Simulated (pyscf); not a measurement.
Structures and frequencies: ωB97X-D3(BJ)/def2-SVP in PySCF.

Question: H₂B–O–GeH₃ + HCl → Cl–GeH₃ + H₂B–OH
Surface: singlet. Broken: Ge–O, Cl–H. Formed: Cl–Ge, H–O. Give ΔE‡ and ΔE from ωB97M-D3(BJ)/def2-TZVP, relative to the separated reactants.

Answer: ΔE‡ = 0.54 eV, ΔE = -0.51 eV. Zero-point energy shifts the barrier by +0.11 eV. It is a four-centre exchange, with an imaginary mode of 217i cm⁻¹. On the reactant side the descent ends in a complex, 0.25 eV under the separated species and 0.75 eV under the saddle at ωB97X-D3(BJ)/def2-TZVP. On the product side the descent ends in a complex, 0.19 eV under the separated species and 1.23 eV under the saddle at ωB97X-D3(BJ)/def2-TZVP. One saddle was located; it need not be the lowest between these sides. Elements up to Kr have no core potential and no relativistic terms here.
